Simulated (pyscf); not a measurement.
PySCF, gas phase, ωB97X-D3(BJ)/def2-SVP geometries.

Question: SiH₄ + HO–GeH₃ -> H₃Si–GeH₃ + H₂O
Surface: singlet. Broken: H–Si, Ge–O. Formed: Ge–Si, H–O. Give ΔE‡ and ΔE from ωB97M-D3(BJ)/def2-TZVP, relative to the separated reactants.

Answer: ΔE‡ = 211.2 kJ/mol, ΔE = +8.6 kJ/mol. Zero-point energy shifts the barrier by +1.0 kJ/mol. It is a four-centre exchange, with an imaginary mode of 493i cm⁻¹. This is the saddle that the search found; another between the same sides may lie lower. Elements up to Kr have no core potential and no relativistic terms here.
